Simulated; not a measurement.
Output of an unnamed-code run (abridged):

```
WARN dft: RAYON_NUM_THREADS=1 ignored (pool sized by the plan → 1); use --threads N
Pseudopotentials: kind: paw
Pseudopotential: In, paw, valence charge 13
Pseudopotential: Sb, paw, valence charge 15
Crystal: 2 atoms, lattice volume = 67.414 Å³
Basis set: ecut = 420 eV, 1363 PW (Γ)
Bands: 18, of which v1, the nominal top of the filled ones, is band 14 counted from 1 (13 counted from 0)
Symmetry: 24 space group operations
Space group: F-43m (ITA 216), of the structure as read, at distance tolerance 4.1e-5 Å
k-points: 20 of 343 (time reversal used)
PAW frozen core: In, regenerated for the run's functional, and the local potential with it
PAW frozen core: Sb, regenerated for the run's functional, and the local potential with it
Initial density: superposition of atomic densities (chi_scale 0.1, normalization cell, long waves kept (reshape's long-wave potential 0.00 eV rms))
Initial wavefunctions: pseudopotential atomic-orbital guess
Eigensolver: davidson
Functional: x = slater, c = lda
SCF iter   1: F=—  HF=-11793.356160 eV  |F-HF|=—  |Δ(HF+E_count)|=         —  Δρ=2.16e-2  dr2=3.04e-1  ethr=3.10e-3  ⟨swp⟩=6.2  Hψ=1982  notcnv=0
all-band conjugate gradients solve this SCF's bands
preconditioner: auto → none
SCF iter   2: F=—  HF=-11793.272023 eV  |F-HF|=—  |Δ(HF+E_count)|=   8.41e-2  Δρ=9.81e-3  dr2=5.47e-2  ethr=1.09e-3  ⟨swp⟩=2.6  Hψ=750  notcnv=0
SCF iter   3: F=—  HF=-11793.262723 eV  |F-HF|=—  |Δ(HF+E_count)|=   9.30e-3  Δρ=9.07e-4  dr2=5.18e-4  ethr=1.95e-4  ⟨swp⟩=2.0  Hψ=518  notcnv=0
SCF iter   4: F=—  HF=-11793.262780 eV  |F-HF|=—  |Δ(HF+E_count)|=   5.76e-5  Δρ=5.14e-4  dr2=8.82e-5  ethr=1.85e-6  ⟨swp⟩=2.1  Hψ=727  notcnv=0
SCF iter   5: F=—  HF=-11793.262755 eV  |F-HF|=—  |Δ(HF+E_count)|=   2.54e-5  Δρ=1.16e-4  dr2=5.36e-6  ethr=3.15e-7  ⟨swp⟩=2.2  Hψ=548  notcnv=0
SCF iter   6: F=—  HF=-11793.262754 eV  |F-HF|=—  |Δ(HF+E_count)|=   1.14e-6  Δρ=2.48e-5  dr2=6.98e-7  ethr=1.91e-8  ⟨swp⟩=2.0  Hψ=641  notcnv=0
SCF iter   7: F=-11793.262754 eV  HF=-11793.262754 eV  |F-HF|=1.57e-8  |Δ(HF+E_count)|=   2.28e-7  Δρ=4.43e-6  dr2=1.77e-8  ethr=3.57e-10  ⟨swp⟩=6.0  Hψ=1660  notcnv=0
SCF 1 converged in 7 iterations: F = -11793.262754 eV  dr2 = 1.77e-8
SCF converged after 7 iterations
Free energy (F): -11793.262754 eV
Harris-Foulkes:  -11793.262754 eV  (|F-HF|=1.57e-8)
Internal energy: -11793.262642 eV  (E = F + TS)
E sigma→0 (E₀):  -11793.262698 eV
Entropy (-TS):   -0.000111 eV (-0.056 meV/atom)
Fermi energy:    7.308541 eV
--- Per-component energies (eV) ---
  E_band       = -262.471997
  E_kinetic    = 384.936562
  E_local      = -3122.321120  (includes V_loc(G=0)·N_el)
  E_nonlocal   = 725.122966
  E_hartree    = 1286.552995
  E_xc         = -240.276971
  E_vxc        = -181.498601  (∫ρ·V_xc dr)
  E_paw        = -8466.437207  (= ΣΔE_a)
  E_vpaw       = -641.818885  (= ΣTr[D̂ρ^β])
  E_aug_tail   = 0.000183  (compensation charges beyond the density's cutoff)
  E_ewald      = -2361.683397
  E_core_change = 0.843345  (= ΣΔE_core)
  E_smearing   = -0.000111  (= −TS)
  E_closure    = 0.000000  (closes the sum)
  Σ components = -11793.262754   (vs F -11793.262754, Δ=0.00e0)
--- Forces (eV/Å), atoms counted from 1 ---
  atom   1  In     0.00000000    -0.00000000     0.00000000
  atom   2  Sb    -0.00000000    -0.00000000     0.00000000
  max |Σ_I F_I| component: 2.08e-17 eV/Å
--- Stress (GPa, compression-positive) ---
       -0.198149      -0.000000       0.000000
        0.000000      -0.198149       0.000000
       -0.000000       0.000000      -0.198149
  P = ⅓ Tr σ = -0.1981 GPa (-1.981 kbar)
  The stress holds the Pulay correction. Without it, at fixed plane waves, as pw.x and ABINIT print it: P = -0.2132 GPa
--- Band table (eV; the first three rows and the last of 20) ---
  k-point 0: bands = ["-21.2105", "-21.2105", "-21.2105", "-21.1923", "-21.1923", "-7.2582", "-7.2582", "-7.2582", "-7.1690", "-7.1690", "-3.5513", "6.9250", "7.3016", "7.3016", "7.3016", "10.2319", "10.2319", "10.2319"]
  k-point 1: bands = ["-21.2105", "-21.2102", "-21.2102", "-21.1922", "-21.1922", "-7.2685", "-7.2537", "-7.2537", "-7.1694", "-7.1694", "-3.3647", "5.0943", "7.0349", "7.0349", "8.1658", "10.5953", "10.5953", "10.7263"]
  k-point 2: bands = ["-21.2105", "-21.2098", "-21.2098", "-21.1920", "-21.1920", "-7.2910", "-7.2446", "-7.2446", "-7.1694", "-7.1694", "-2.8559", "3.1403", "6.5904", "6.5904", "7.9758", "11.0508", "11.0508", "12.4259"]
  k-point 19: bands = ["-21.2105", "-21.2097", "-21.2083", "-21.1922", "-21.1911", "-7.3321", "-7.2256", "-7.2161", "-7.1788", "-7.1681", "-1.5825", "1.4488", "4.1661", "4.9701", "9.8684", "11.3969", "12.0671", "12.6415"]
```

The structure:

```xyz
2
Lattice="0.0000 3.2303 3.2303 3.2303 0.0000 3.2303 3.2303 3.2303 0.0000" Properties=species:S:1:pos:R:3 pbc="T T T"
In     0.0000     0.0000     0.0000
Sb     1.6151     1.6151     1.6151
```

**Question.** Write an input that gives this output.

**Answer.** Other spellings and defaults could give the same log, and not every line can be read from it. The input that was run (DFT, LDA (PW92), plane waves, PAW files made with PBE):

Input for the unnamed code:
```yaml
crystal:
  lattice:
    - [0.000000, 3.230280, 3.230280]
    - [3.230280, 0.000000, 3.230280]
    - [3.230280, 3.230280, 0.000000]
  atoms:
    - { symbol: In, position_ang: [0.000000, 0.000000, 0.000000] }
    - { symbol: Sb, position_ang: [1.615140, 1.615140, 1.615140] }
basis:
  ecutwfc: 420.0
kpoints:
  mp_grid:
    grid: [7, 7, 7]
hamiltonian:
  xc: lda
  pseudopotentials:
    paw: { folder: ./paw }
    kind: paw
scf:
  occupations:
    method: fermi_dirac
    width: 0.01
output:
  forces: true
  eigenvalues: true
  stress: true
```

The starting cell has typed, rounded lattice constants, without a prior relaxation at this level. Its lattice was rescaled by up to half a per cent. Spin-orbit coupling is off. The unnamed code's pressure includes its estimate of the finite-basis (Pulay) stress. The run gives no clean gap (levels at the Fermi energy touch, overlap or are partly filled at this smearing), which alone does not show that the compound is a metal.

The unnamed code is an electronic-structure program.
